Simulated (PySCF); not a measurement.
Gas-phase reaction: Ge3H8 + 2 O2 = Ge(OH)4 + 2 GeH2

Computed with PySCF and rigid-rotor harmonic-oscillator thermochemistry at 1 bar. † marks an energy on the PBE0/def2-TZVP geometry and frequencies; other levels use their own. MP2 and CCSD(T) freeze the core. 6-31G* has spherical d functions here. Open shells (unrestricted): O2 (multiplicity 3); the rest are closed-shell singlets. B3LYP is the form with VWN-RPA correlation. Ge: all electrons, no relativistic terms. Ge(OH)4, GeH2: computed as isolated molecules; such fragments, hydroxides, amides, oligomers or adducts are transient or little studied in the gas. MP2 isn't extrapolated to the basis-set limit. CCSD(T) isn't extrapolated to the basis-set limit.

```tsv
level	ΔH°(298 K), kJ
B3LYP/6-31G*	-541
B3LYP/def2-TZVP†	-640
BLYP/def2-TZVP†	?
CCSD(T)/def2-SVP†	?
HF/def2-TZVP†	-597
MP2/def2-SVP†	?
PBE0/def2-SVP†	-540
```

Q: Complete the blanks.

A: 
- BLYP/def2-TZVP†, ΔH°(298 K), kJ: -616
- CCSD(T)/def2-SVP†, ΔH°(298 K), kJ: -596
- MP2/def2-SVP†, ΔH°(298 K), kJ: -614
